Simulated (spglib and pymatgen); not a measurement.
```
LaSi2Ru
1.0
    4.53875     0.00000     0.00000
    0.00000     4.12302     0.00000
   -1.85128     0.00000     8.17974
La Si Ru
2 4 2
Cartesian
  0.04877   3.09227   1.64977
  2.63871   1.03076   6.52997
  2.82730   3.09227   4.13707
 -0.13983   1.03076   4.04267
  2.27429   1.03076   0.75376
  0.41318   3.09227   7.42598
  2.09474   1.03076   3.18552
  0.59273   3.09227   4.99422
```

### Question
Compute the reciprocal basis b1, b2, b3 (a_i·b_j = 2π δ_ij).

### Answer
rows in 1/Å:
```
1.3843  0.0000  0.3133
0.0000  1.5239  0.0000
0.0000  0.0000  0.7681
```

Zone volume 1.620 Å⁻³.

### Question
Reduce the Γ-centred 10×12×6 Monkhorst–Pack mesh by symmetry and time reversal: how many points are left?

### Answer
224 of 720.

Coordinates from mp-28795 of the Materials Project (computed, not measured). (spglib and pymatgen; tolerance 0.01 Å.)
